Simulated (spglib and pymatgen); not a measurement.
```cif
data_PdYb
_chemical_formula_sum 'Yb1 Pd1'
_space_group_name_H-M_alt 'Pm-3m'
_space_group_IT_number 221
_space_group_name_Hall '-P 4 2 3'
_cell_length_a 3.45284
_cell_length_b 3.45284
_cell_length_c 3.45284
_cell_angle_alpha 90.000
_cell_angle_beta 90.000
_cell_angle_gamma 90.000
loop_
_atom_site_label
_atom_site_type_symbol
_atom_site_symmetry_multiplicity
_atom_site_Wyckoff_symbol
_atom_site_fract_x
_atom_site_fract_y
_atom_site_fract_z
_atom_site_occupancy
Yb1 Yb 1 b 0.50000 0.50000 0.50000 1
Pd1 Pd 1 a 0.00000 0.00000 0.00000 1
```

Question: Do the factor-group analysis of the Γ-point phonons.

Answer: Point group m-3m, 2 atoms in the primitive cell, 6 modes. Γ = 2T1u. Acoustic: T1u. IR active: T1u. Raman active: none. Silent: none. (Labels as in phonopy's character tables, standard setting.)

Structure: Materials Project mp-2547, relaxed with DFT. Worked out with spglib and pymatgen to 0.01 Å.
